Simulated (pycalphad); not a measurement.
Effect of Cu content in Al-Li-Cu

Computed with pycalphad from the COST 507 light-alloy database (1999), at 1 atm. The data set is of 1999 and partly superseded. Amounts are mole fractions of atoms.

```csv
alloy,liquidus (K),first solid,solidus (K),phases at 625 K
Al-0.7536Li-0.1683Cu (wt.%),933,FCC_A1,928,FCC_A1 1.00
Al-0.7528Li-0.3363Cu (wt.%),933,FCC_A1,922,FCC_A1 1.00
Al-0.7522Li-0.48Cu (wt.%),933,FCC_A1,917,"FCC_A1 1.00, ALCULI_T1 under 0.01"
Al-0.7515Li-0.6473Cu (wt.%),932,FCC_A1,912,"FCC_A1 1.00, ALCULI_T1 under 0.01"
Al-0.7459Li-1.928Cu (wt.%),929,FCC_A1,872,"FCC_A1 0.98, ALCULI_T1 0.02"
```

Database names, with the compositions (at.%) that they take in these runs: ALCULI_T1: Al 50 Li 25 Cu 25. FCC_A1 is fcc.
